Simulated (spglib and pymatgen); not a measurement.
```cif
data_Cu4Ge4Nd2
_chemical_formula_sum 'Nd2 Cu4 Ge4'
_space_group_name_H-M_alt 'I4/mmm'
_space_group_IT_number 139
_space_group_name_Hall '-I 4 2'
_cell_length_a 4.13741
_cell_length_b 4.13741
_cell_length_c 10.16563
_cell_angle_alpha 90.000
_cell_angle_beta 90.000
_cell_angle_gamma 90.000
loop_
_atom_site_label
_atom_site_type_symbol
_atom_site_symmetry_multiplicity
_atom_site_Wyckoff_symbol
_atom_site_fract_x
_atom_site_fract_y
_atom_site_fract_z
_atom_site_occupancy
Nd1 Nd 2 a 0.00000 0.00000 0.00000 1
Cu1 Cu 4 d 0.00000 0.50000 0.25000 1
Ge1 Ge 4 e 0.00000 0.00000 0.37650 1
```

Problem. What layers does a cut along (101) meet, and what is the surface unit cell?

Solution. Surface mesh 4.137 Å × 5.865 Å, angle 110.7°, area 22.70 Å². The stacking repeats (up to a lateral shift) every 3.832 Å. Layers (atoms within 0.1 Å grouped), per mesh:

```tsv
layer	height (Å)	atoms	gap to next (Å)
1	0.00	Nd	0.96
2	0.96	Cu	0.48
3	1.44	Ge	0.95
4	2.39	Ge	0.48
5	2.87	Cu	0.96
```

Coordinates from mp-3177 of the Materials Project (computed, not measured). Analysis: spglib and pymatgen, 0.01 Å.
